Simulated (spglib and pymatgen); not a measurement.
```cif
data_CdCu4Ge2MnSe8
_chemical_formula_sum 'Mn1 Cd1 Cu4 Ge2 Se8'
_space_group_name_H-M_alt 'Pm'
_space_group_IT_number 6
_space_group_name_Hall 'P -2y'
_cell_length_a 6.63714
_cell_length_b 8.13552
_cell_length_c 6.91605
_cell_angle_alpha 90.000
_cell_angle_beta 90.220
_cell_angle_gamma 90.000
loop_
_atom_site_label
_atom_site_type_symbol
_atom_site_symmetry_multiplicity
_atom_site_Wyckoff_symbol
_atom_site_fract_x
_atom_site_fract_y
_atom_site_fract_z
_atom_site_occupancy
Mn1 Mn 1 a 0.30327 0.00000 0.34034 1
Cd1 Cd 1 b 0.80401 0.50000 0.65986 1
Cu1 Cu 2 c 0.30383 0.24785 0.82494 1
Cu2 Cu 2 c 0.80051 0.24770 0.17700 1
Ge1 Ge 1 b 0.30755 0.50000 0.32307 1
Ge2 Ge 1 a 0.80739 0.00000 0.67334 1
Se1 Se 2 c 0.43527 0.25534 0.15755 1
Se2 Se 2 c 0.93893 0.23411 0.85051 1
Se3 Se 1 b 0.94106 0.50000 0.29807 1
Se4 Se 1 a 0.43806 0.00000 0.68300 1
Se5 Se 1 b 0.40117 0.50000 0.66348 1
Se6 Se 1 a 0.92042 0.00000 0.33884 1
```

**Question.** Do the factor-group analysis of the Γ-point phonons.

**Answer.** Point group m, 16 atoms in the primitive cell, 48 modes. Γ = 28A' + 20A''. Acoustic: 2A' + A''. IR active: 26A' + 19A''. Raman active: 26A' + 19A''. Silent: none. (Labels as in phonopy's character tables, standard setting.)

Structure: Materials Project mp-1222062, relaxed with DFT. Analysis: spglib and pymatgen, 0.01 Å.
